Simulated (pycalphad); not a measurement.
## Phase fractions of Al-2.08Cu-0.1Zn (at.%)

CALPHAD calculation (pycalphad, COST 507 light-alloy database (1999)), 1 atm. The database dates from 1999; later assessments differ in places, in temperatures and in the compounds included. Not assessed as a whole: an extrapolation from subsystems, which can miss ternary compounds. Amounts are mole fractions of atoms. Diffusion is slow at the low end, where real alloys seldom reach equilibrium.

| T (°C) | LIQUID | FCC_A1 | ALCU_THETA |
|---|---|---|---|
| 652 | 1.000 | - | - |
| 602 | ? | ? | - |
| 552 | - | 1.000 | - |
| 502 | - | 0.987 | 0.013 |
| 452 | - | 0.967 | 0.033 |
| 402 | - | ? | ? |
| 352 | - | 0.948 | 0.052 |
| 302 | - | 0.943 | 0.057 |
| 252 | - | 0.940 | 0.060 |
| 202 | - | 0.939 | 0.061 |
| 152 | - | 0.938 | 0.062 |
| 102 | - | 0.938 | 0.062 |

What belongs in the gaps?


- 602, LIQUID: 0.124
- 602, FCC_A1: 0.876
- 402, FCC_A1: 0.955
- 402, ALCU_THETA: 0.045

Database names, with the compositions (at.%) that they take in these runs: ALCU_THETA: Al 67 Cu 32. FCC_A1 is fcc.
